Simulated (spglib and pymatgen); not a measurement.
Space group Pnma (No. 62); a = 13.759 Å, b = 7.539 Å, c = 7.478 Å, α = β = γ = 90.00°

```tsv
atom	site	symmetry	x	y	z
Na	4c	.m.	0.3457	0.2500	0.0468
Fe	4c	.m.	0.1016	0.2500	0.3000
Br	4c	.m.	0.0517	0.2500	0.5996
Br	8d	1	0.2005	0.0016	0.2381
Br	4c	.m.	0.4634	0.2500	0.3790
```

**Question.** Which reflections appear in the electron diffraction pattern down [011]?

**Answer.** one of each Friedel pair, out to 0.40 1/Å (kinematic intensities, thin crystal, no double diffraction; above 0.5 % of the strongest):

```tsv
hkl	g (1/Å)	d (Å)	I (%)
200	0.145	6.880	1.1
0 1 -1	0.188	5.309	62
1 1 -1	0.202	4.953	2.0
1 -1 1	0.202	4.953	2.0
2 1 -1	0.238	4.203	4.5
2 -1 1	0.238	4.203	4.5
3 1 -1	0.288	3.471	58
3 -1 1	0.288	3.471	58
400	0.291	3.440	8.7
4 1 -1	0.346	2.887	6.4
4 -1 1	0.346	2.887	6.4
0 2 -2	0.377	2.655	100
1 2 -2	0.384	2.607	2.7
1 -2 2	0.384	2.607	2.7
2 2 -2	0.404	2.477	60
2 -2 2	0.404	2.477	60
```

The structure is the DFT-relaxed one (GGA, GGA+U or r2SCAN) of Materials Project entry mp-1210192. Worked out with spglib and pymatgen to 0.01 Å.
